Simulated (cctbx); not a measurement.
# A disordered crystal of nominal Ca2Eu3Ag2

Cell a = 7.1410 Å, b = 7.6930 Å, c = 9.0690 Å, α = 83.35°, β = 67.97°, γ = 89.80°; space group P-1 (no. 2); nominal formula Ca2Eu3Ag2.

Simulated single-crystal data (cctbx): Mo Kα, λ = 0.71073 Å, to d = 0.7 Å, 80 % of the full sphere, strongest reflection 40000 counts, noise from counting, a 1.5 % proportional error and a noise floor of 15 counts (s.d.); no absorption.

With every site full:

```text
Rint 0.014, 2664 unique reflections to 0.70 A
cycle     R1     wR2    GooF  max shift (A)
   1  0.0738  0.1551   5.615   0.00210
   2  0.0182  0.0417   1.508   0.00000
final R1 0.0182 wR2 0.0417 GooF 1.508  parameters 63  data/parameter 42.3
atom        x        y        z      Ueq    occ   su(xyz)  su(Uiso or U11)
Eu1    0.01009  0.08440  0.18455   0.0144  1.000  0.00003  0.0001
Eu2    0.20118  0.41920  0.81402   0.0163  1.000  0.00004  0.0001
Eu3    0.62373  0.81912  0.56855   0.0190  1.000  0.00004  0.0001
Ag1    0.60074  0.92008  0.22245   0.0185  1.000  0.00005  0.0002
Ag2    0.82769  0.58633  0.77290   0.0138  1.000  0.00005  0.0001
Ca1    0.57341  0.25055  0.99550   0.0261  1.000  0.00017  0.0005
Ca2    0.20447  0.68127  0.43771   0.0321  1.000  0.00020  0.0006
difference map: max 1.20 min -2.66 rms 0.27
Q1    0.0222  0.1111  0.1667    2    1.20  0.24 A from Eu1
Q2    0.3635  0.1326  0.4481    2    1.13  0.38 A from Eu3
Q3    0.1307  0.4545  0.2450    2    1.05  0.43 A from Ag2
Q4    0.0704  0.9791  0.4789    2    0.95  2.49 A from Ca2
Q5    0.2786  0.1224  0.8641    2    0.92  1.01 A from Ag1
Q6    0.4783  0.6994  0.0374    2    0.91  0.66 A from Ca1
```

With the occupancies of the suspect sites free, each still typed as its main element:

```text
Rint 0.014, 2664 unique reflections to 0.70 A
cycle     R1     wR2    GooF  max shift (A)
   1  0.0836  0.1796   6.506   0.00109
   3  0.0130  0.0268   0.971   0.00001
final R1 0.0130 wR2 0.0268 GooF 0.971  parameters 64  data/parameter 41.6
atom        x        y        z      Ueq    occ   su(xyz)  su(Uiso or U11)
Eu1    0.01010  0.08440  0.18454   0.0151  1.000  0.00002  0.0001
Eu2    0.20117  0.41921  0.81401   0.0143  0.939  0.00002  0.0001
Eu3    0.62372  0.81914  0.56856   0.0197  1.000  0.00002  0.0001
Ag1    0.60075  0.92008  0.22246   0.0191  1.000  0.00004  0.0001
Ag2    0.82772  0.58633  0.77290   0.0145  1.000  0.00003  0.0001
Ca1    0.57342  0.25049  0.99549   0.0269  1.000  0.00011  0.0003
Ca2    0.20449  0.68120  0.43782   0.0329  1.000  0.00013  0.0004
su of occupancy Eu2: 0.001
difference map: max 0.80 min -0.90 rms 0.21
Q1    0.4903  0.3378  0.1122    2    0.89  1.27 A from Ca1
Q2    0.3439  0.0277  0.0252    2    0.86  2.12 A from Ag1
Q3    0.0374  0.0288  0.3826    2    0.84  1.88 A from Eu1
Q4    0.4466  0.8169  0.6513    2    0.82  1.20 A from Eu3
Q5    0.3579  0.2539  0.8359    2    0.81  1.48 A from Ag1
Q6    0.2719  0.1167  0.8670    2    0.80  1.03 A from Ag1
```

**Question.** What is the disorder?

X-rays count electrons. Eu2 refines to 0.939(0.001), or 59.2 electrons; the site truly holds 0.94 Eu, 59.2 electrons, which is 0.940 of Eu. A value under 1 can't tell vacancies from a lighter guest, and one over 1 needs a heavier guest; chemistry or a second radiation must settle which. Occupancy correlates with U and the scale, so the match is approximate.

Freeing them takes R1 from 0.0182 to 0.0130 and GooF from 1.51 to 0.97.

This is a model crystal, built by substitution and not relaxed, with assumed displacement parameters.

Wall times of the underlying runs (cctbx, Ca2Eu3Ag2), all on 1 thread of Arm Neoverse V2, shared host:

| run | wall time |
| --- | --- |
| refinement (altered settings) | 0.39 s |
| refinement | 0.44 s |

[Middle refinement cycles are left out of these outputs.]

[Logs are printed without paths, hosts, clocks, repeated set-up lines and the standing remarks that a program may print on its own settings, such as how far it seeks lower states.]
